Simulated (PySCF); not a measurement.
Gas-phase reaction: C4H6 (butadiene) + 2 H → 4 CH2

Method: PySCF energies plus ideal-gas RRHO corrections (1 bar). 'Table' is the NASA 1993 thermochemical table (part measured, part estimated). † marks an energy on the PBE0/def2-TZVP geometry and frequencies; other levels use their own. CCSD(T) freezes the core. 6-31G* has spherical d functions here. Open shells (unrestricted): H (multiplicity 2), CH2 (multiplicity 3); the rest are closed-shell singlets. B3LYP is the form with VWN-RPA correlation. CCSD(T) isn't extrapolated to the basis-set limit; its ΔH°(298 K) is 965.3 kJ in def2-SVP and 978.8 kJ in def2-TZVPP. The harmonic model lacks anharmonicity and excited electronic states, which grow with temperature; levels with a mode under 35 cm⁻¹ are left out. Internal rotation in C4H6 (butadiene) is treated as a harmonic vibration of one conformer, which makes the entropy rough. The table's entry may be an old estimate for CH2 (not checked at source).

```json
[
 {"level": "table", "ΔH°(298 K), kJ": "1009.2", "minus table": "-", "ΔG°(1600 K), kJ": "594.9"},
 {"level": "B3LYP/6-31G*", "ΔH°(298 K), kJ": "1002.9", "minus table": "-6.3", "ΔG°(1600 K), kJ": "573.6"},
 {"level": "B3LYP/def2-TZVP†", "ΔH°(298 K), kJ": "982.5", "minus table": "-26.7", "ΔG°(1600 K), kJ": "553.9"},
 {"level": "BLYP/def2-TZVP†", "ΔH°(298 K), kJ": "1002.6", "minus table": "-6.6", "ΔG°(1600 K), kJ": "574.0"},
 {"level": "CCSD(T)/def2-TZVPP†", "ΔH°(298 K), kJ": "978.8", "minus table": "-30.4", "ΔG°(1600 K), kJ": "550.2"},
 {"level": "M06-2X/def2-TZVP†", "ΔH°(298 K), kJ": "984.6", "minus table": "-24.6", "ΔG°(1600 K), kJ": "556.0"},
 {"level": "PBE0/def2-SVP†", "ΔH°(298 K), kJ": "1008.8", "minus table": "-0.4", "ΔG°(1600 K), kJ": "580.2"},
 {"level": "r2SCAN/def2-TZVP†", "ΔH°(298 K), kJ": "926.0", "minus table": "-83.2", "ΔG°(1600 K), kJ": "497.4"},
 {"level": "ωB97X-V/def2-TZVP†", "ΔH°(298 K), kJ": "1041.9", "minus table": "32.7", "ΔG°(1600 K), kJ": "613.3"}
]
```
